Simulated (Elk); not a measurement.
Worked example: self-consistent single point of CdTe (R3m, 2 atoms in the cell) in Elk.

Method of the run: PBE, all-electron FP-LAPW, Elk's shipped species files, APW+lo basis with extra local orbitals in Elk.

```yaml
crystal:
  lattice:
    - [0.00000, 3.24972, 3.24972]
    - [3.24972, 0.00000, 3.24972]
    - [3.24972, 3.24972, 0.00000]
  atoms:
    - { symbol: Cd, position: [0.00444, 0.00444, 0.00444] }
    - { symbol: Te, position: [0.25000, 0.25000, 0.25000] }
```

Reference input (self-consistent single point, DFT, PBE, all-electron FP-LAPW, Elk's shipped species files, APW+lo basis with extra local orbitals): xctype = 20; rgkmax = 7.5; stype = 3; swidth = 0.00183747 Ha; ngridk = 3 3 3; gmaxvr = 16 1/bohr; nxlo = 2; lorbcnd = true; rmtscf = 0.94; lmaxi = 2. This run's input differs from it in these lines:

```diff
@@ -18,4 +18,4 @@
 
-rmtscf
-  0.94
+rmtall
+  2.0
```

Output (repeated stretches shortened):

```
│ Self-consistent loop started │
│ Loop number : 1 │
 total energy                :     -12453.0130259
│ Loop number : 2 │
 total energy                :     -12451.8937011
RMS change in Kohn-Sham potential (target) :   0.8204822173     (  0.1000000000E-05)
Absolute change in total energy (target)   :    1.119324807     (  0.1000000000E-03)
│ Loop number : 3 │
 total energy                :     -12450.6581305
RMS change in Kohn-Sham potential (target) :   0.6153203347     (  0.1000000000E-05)
Absolute change in total energy (target)   :    1.515401757     (  0.1000000000E-03)
│ Loop number : 4 │
   [... lines left out ...]
Absolute change in total energy (target)   :    30.31469916     (  0.1000000000E-03)
│ Loop number : 198 │
 total energy                :     -12411.1084858
RMS change in Kohn-Sham potential (target) :   0.1654472175     (  0.1000000000E-05)
Absolute change in total energy (target)   :    30.55607485     (  0.1000000000E-03)
│ Loop number : 199 │
 total energy                :     -12407.6323932
RMS change in Kohn-Sham potential (target) :   0.1124587468     (  0.1000000000E-05)
Absolute change in total energy (target)   :    4.162926088     (  0.1000000000E-03)
│ Loop number : 200 │
Reached self-consistent loops maximum

Energies :
 Fermi                       :     0.140698782649
 total energy                :     -12405.6474581

Density of states at Fermi energy :    113.9274254
 (states/Hartree/unit cell)

Estimated indirect band gap :   0.7890656076E-02
 from k-point      4 to k-point      5
Estimated direct band gap   :   0.6280905415E-01
 at k-point      5

Charges :
 core                        :    66.00000000
 valence                     :    34.00000000
 interstitial                :    6.061584866
 muffin-tins (core leakage)
  species :    1 (Cd)
   atom    1                 :    45.18154618     (  0.5715385190E-02)
  species :    2 (Te)
   atom    1                 :    48.75686895     (  0.1702212291E-01)
 total in muffin-tins        :    93.93841513
 total calculated charge     :    99.98166190
 total charge                :    100.0000000
 error                       :   0.1833810168E-01

│ Self-consistent loop stopped │
```

The run ended unconverged after 200 iterations. 

The starting cell has typed, rounded lattice constants, without a prior relaxation at this level. Its lattice was rescaled by up to half a per cent. One atom was moved a little off its site on purpose. Spin-orbit coupling is off. Values depend on the basis (sphere radii, cutoffs, local orbitals), which need not be converged.

Cost on one core of a shared machine: roughly 9 min.
